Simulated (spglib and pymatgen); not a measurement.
```
Sm3Rh
1.0
    7.23043     0.00000     0.00000
    0.00000     9.83428     0.00000
    0.00000     0.00000     6.42106
Sm Rh
12 4
Direct
  0.67175   0.06623   0.32648
  0.32825   0.93377   0.67352
  0.82825   0.93377   0.82648
  0.17175   0.06623   0.17352
  0.17175   0.43377   0.17352
  0.82825   0.56623   0.82648
  0.32825   0.56623   0.67352
  0.67175   0.43377   0.32648
  0.53828   0.25000   0.85628
  0.46172   0.75000   0.14372
  0.96172   0.75000   0.35628
  0.03828   0.25000   0.64372
  0.87834   0.25000   0.06317
  0.12166   0.75000   0.93683
  0.62166   0.75000   0.56317
  0.37834   0.25000   0.43683
```

Question: Compute the reciprocal basis b1, b2, b3 (a_i·b_j = 2π δ_ij).

Answer: rows in 1/Å:
```
0.8690  0.0000  0.0000
0.0000  0.6389  0.0000
0.0000  0.0000  0.9785
```

Zone volume 0.5433 Å⁻³.

Question: How many irreducible k-points remain of a Γ-centred 6×4×6 mesh, with time reversal?

Answer: 48 of 144.

Coordinates from mp-1205407 of the Materials Project (computed, not measured). Worked out with spglib and pymatgen to 0.01 Å.
